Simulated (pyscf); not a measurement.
`[SnH3][SnH3]` + `[BrH]` → `[Br][SnH3]` + `[SnH4]` (four-centre exchange; singlet surface; Sn–Sn, Br–H broken, Br–Sn, H–Sn formed). Optimised with ωB97X-D3(BJ)/def2-SVP in PySCF. Energies in eV from the separated reactants.

| level | barrier | reaction energy |
|---|---|---|
| ωB97X-D3(BJ)/def2-TZVP | 1.49 | -0.36 |
| r²SCAN/def2-TZVP | 1.28 | -0.44 |
| B3LYP-D3(BJ)/def2-TZVP | ? | ? |
| PBE0-D3(BJ)/def2-TZVP | 1.32 | -0.39 |
| ωB97M-D3(BJ)/def2-TZVP | ? | -0.45 |
| HF/def2-TZVP | 2.15 | -0.66 |

Question: What belongs in the gaps?

Answer: 
- B3LYP-D3(BJ)/def2-TZVP, barrier: 1.36
- B3LYP-D3(BJ)/def2-TZVP, reaction energy: -0.42
- ωB97M-D3(BJ)/def2-TZVP, barrier: 1.59

The functionals in the table span 0.31 eV in this barrier, from r²SCAN to ωB97M-D3(BJ)/def2-TZVP. At the saddle there is also a short H–Sn contact that neither side keeps. The same reactants have a lower exit, to Br–SnH₂–SnH₃ + H₂ (barrier +1.24 eV at ωB97M-D3(BJ)/def2-TZVP, against +1.59 eV here). One saddle was located; it need not be the lowest between these sides. Elements up to Kr have no core potential and no relativistic terms here. Elements past Kr carry the def2 core potentials, without spin-orbit coupling.
